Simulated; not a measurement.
Input (RI-MP2/cc-pV(Q+d)Z):
A basis named .json is the Basis Set Exchange file of that set.

Input for the program:
```yaml
crystal:
  periodic: [false, false, false]
  atoms:
    - {symbol: Al, position_ang: [0.00000000, 0.00000000, 0.00000000]}
    - {symbol: Cl, position_ang: [0.00000000, 0.00000000, 2.00327036]}
    - {symbol: Cl, position_ang: [-0.00000000, -0.00000000, -2.00327036]}
basis:
  gaussian:
    orbitals: cc-pV_Q+d_Z.json
    fitting: {mean_field: def2-universal-jkfit, correlation: cc-pVQZ-RIFIT.json}
total_charge: 1
magnetization: {spin_polarized: false}
correlation: {method: mp2, electrons: outside_noble_gas}
```

End of the output:

```
integrals: 0.14 GiB planned
384 factors; integrals over basis functions are off by at most 1.5e0 eV
474 factors; integrals over basis functions are off by at most 7.5e-1 eV
mean field: 0.49 GiB planned
mean field evaluation 1: about -31585.7004 eV, gradient 2.7e1 eV
mean field evaluation 2: about -31587.2688 eV, gradient 1.4e1 eV
mean field evaluation 4: about -31587.6633 eV, gradient 4.7e-1 eV
mean field evaluation 8: about -31587.6649 eV, gradient 1.4e-6 eV
mean field -31587.66485580 eV, -1160.8252725623 hartree, gradient 1.4e-6 eV, S^2 0.000000; 0 other end points of the search recorded, 0 dependent functions left out
15 core orbitals not correlated
reference -31587.66485580 eV, -1160.8252725623 hartree; 8, 8 occupied and 169, 169 virtual orbitals, 474 factors
second order -12.53612058 eV of doubles, -0.00000000 eV of singles
Total energy: -31600.20097637 eV, -1161.2859664962 hartree
```

It need not be the lowest isomer of its formula.
